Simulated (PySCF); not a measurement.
Gas-phase reaction: 2 CS₂ + 5 O₂ → 4 SO₂ + 2 CO

Method: PySCF energies plus ideal-gas RRHO corrections (1 bar). Table values come from the NASA 1993 polynomials. † marks an energy on the PBE0/def2-TZVP geometry and frequencies. Open shells (unrestricted): O₂ (multiplicity 3); the rest are closed-shell singlets.

HF/def2-TZVP† gives ΔH°(298 K) = -1143.4 kJ.

What does M06-2X/def2-TZVP† give, and where does the table lie?

M06-2X/def2-TZVP†: -1455.3 kJ. Table: -1642.3 kJ.
